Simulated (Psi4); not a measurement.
Level of theory: SAPT0/jun-cc-pVDZ, frozen core (Psi4 1.11).

Psi4 input:

```
molecule {
0 1
Si -1.06019871 -0.01786787 0.20191221
Si 1.06020197 0.01781032 -0.20190288
H -1.89044088 1.13886231 -0.19565470
H -1.79096528 -1.29978196 0.11214450
H 1.89056474 -1.13882681 0.19567729
H 1.79083817 1.29980400 -0.11217642
--
0 1
N 1.16667190 0.42239440 3.39110971
H 2.00863861 0.44750527 2.82734776
H 0.70768025 -0.46277070 3.20897718
H 0.55428949 1.15542127 3.05195518
units angstrom
symmetry c1
no_reorient
no_com
}
set basis jun-cc-pvdz
set scf_type df
set freeze_core true
energy('sapt0')
```

Part of the output:

```
    SAPT Results
  --------------------------------------------------------------------------------------------------------
    Electrostatics                 -5.65422366 [mEh]      -3.54807891 [kcal/mol]     -14.84516217 [kJ/mol]
      Elst10,r                     -5.65422366 [mEh]      -3.54807891 [kcal/mol]     -14.84516217 [kJ/mol]

    Exchange                       12.98125440 [mEh]       8.14586012 [kcal/mol]      34.08227873 [kJ/mol]
      Exch10                       12.98125440 [mEh]       8.14586012 [kcal/mol]      34.08227873 [kJ/mol]
      Exch10(S^2)                  12.82779454 [mEh]       8.04956260 [kcal/mol]      33.67936993 [kJ/mol]

    Induction                      -0.73200942 [mEh]      -0.45934285 [kcal/mol]      -1.92189048 [kJ/mol]
      Ind20,r                      -7.09634928 [mEh]      -4.45302640 [kcal/mol]     -18.63146247 [kJ/mol]
      Exch-Ind20,r                  7.07311319 [mEh]       4.43844553 [kcal/mol]      18.57045612 [kJ/mol]
      delta HF,r (2)               -0.70877333 [mEh]      -0.44476198 [kcal/mol]      -1.86088413 [kJ/mol]

    Dispersion                     -3.28588380 [mEh]      -2.06192321 [kcal/mol]      -8.62708672 [kJ/mol]
      Disp20                       -4.51320849 [mEh]      -2.83208109 [kcal/mol]     -11.84942726 [kJ/mol]
      Exch-Disp20                   1.22732469 [mEh]       0.77015787 [kcal/mol]       3.22234054 [kJ/mol]
      Disp20 (SS)                  -2.25660425 [mEh]      -1.41604054 [kcal/mol]      -5.92471363 [kJ/mol]
      Disp20 (OS)                  -2.25660425 [mEh]      -1.41604054 [kcal/mol]      -5.92471363 [kJ/mol]
      Exch-Disp20 (SS)              0.70987433 [mEh]       0.44545287 [kcal/mol]       1.86377479 [kJ/mol]
      Exch-Disp20 (OS)              0.51745036 [mEh]       0.32470501 [kcal/mol]       1.35856574 [kJ/mol]

  Total HF                          6.59502131 [mEh]       4.13843835 [kcal/mol]      17.31522607 [kJ/mol]
  Total SAPT0                       3.30913751 [mEh]       2.07651514 [kcal/mol]       8.68813935 [kJ/mol]
```
